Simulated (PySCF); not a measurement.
Gas-phase reaction: 2 SnH4 + 2 SnF3 ⇌ 3 SnH2F2 + SnH2

Method: PySCF energies plus ideal-gas RRHO corrections (1 bar). † marks an energy on the PBE0/def2-TZVP geometry and frequencies; other levels use their own. MP2 freezes the core. Open shells (unrestricted): SnF3 (multiplicity 2); the rest are closed-shell singlets. B3LYP is the form with VWN-RPA correlation. Sn: scalar-relativistic def2 core potential, no spin-orbit coupling. SnF3, SnH2F2, SnH2: computed as isolated molecules; such fragments, hydroxides, amides, oligomers or adducts are transient or little studied in the gas. MP2 isn't extrapolated to the basis-set limit; its ΔH°(298 K) is -97.9 kJ in def2-SVP and -112.1 kJ in def2-TZVPP. The harmonic model lacks anharmonicity and excited electronic states, which grow with temperature; levels with a mode under 35 cm⁻¹ are left out.

| level | ΔE electronic, kJ | ΔH°(298 K), kJ | ΔS°(298 K), J/K | ΔG°(1000 K), kJ |
|---|---|---|---|---|
| B3LYP/def2-TZVP† | -92 | -95 | 17 | -113 |
| M06-2X/def2-TZVP† | -103 | -105 | 17 | -123 |
| MP2/def2-SVP† | -95 | -98 | 17 | -116 |
| MP2/def2-TZVPP† | -109 | -112 | 17 | -130 |
| PBE/def2-TZVP† | -67 | -70 | 17 | -87 |
| PBE0/def2-TZVP | -84 | -86 | 17 | -104 |
| r2SCAN/def2-TZVP† | -66 | -68 | 17 | -86 |
| LDA/def2-TZVP† | -71 | -74 | 17 | -92 |
| ωB97M-V/def2-TZVP† | -98 | -100 | 17 | -118 |
ΔH° is lowest at MP2/def2-TZVPP† and highest at r2SCAN/def2-TZVP†. No reference value is set beside these.
